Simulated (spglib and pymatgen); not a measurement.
The cell below is in an arbitrary setting: basis, origin, orientation and order of atoms are not standard.

```yaml
crystal:
  lattice:
    - [-3.99816, 0.00000, 0.00000]
    - [-1.99908, -8.18462, 0.00000]
    - [1.99908, -8.18462, 3.94192]
  atoms:
    - { symbol: Ni, position: [0.76787, 0.70512, 0.59975] }
    - { symbol: Ni, position: [0.62399, 0.49288, 0.09975] }
    - { symbol: Si, position: [0.19580, 0.34926, 0.09975] }
    - { symbol: Si, position: [0.48653, 0.76780, 0.09975] }
    - { symbol: Si, position: [0.19606, 0.84874, 0.59975] }
    - { symbol: Si, position: [0.90533, 0.43020, 0.59975] }
    - { symbol: Y, position: [0.83997, 0.06092, 0.09975] }
    - { symbol: Y, position: [0.55189, 0.13708, 0.59975] }
```

Q: Find the space group, the conventional cell and the occupied Wyckoff positions.

A: Orthorhombic, point group mmm, Pearson symbol oS16; the primitive cell holds 8 atoms. Sites, in one of the equivalent choices of origin:

Space group Cmcm (No. 63); a = 3.998 Å, b = 16.369 Å, c = 3.942 Å, α = β = γ = 90.00°

```
atom  site  symmetry       x       y       z
----  ----  --------  ------  ------  ------
Y       4c       m2m  0.0000  0.3940  0.2500
Si      4c       m2m  0.0000  0.0406  0.2500
Si      4c       m2m  0.0000  0.2501  0.7500
Ni      4c       m2m  0.0000  0.1781  0.2500
```

Coordinates from mp-1206088 of the Materials Project (computed, not measured). Analysis: spglib and pymatgen, 0.01 Å.
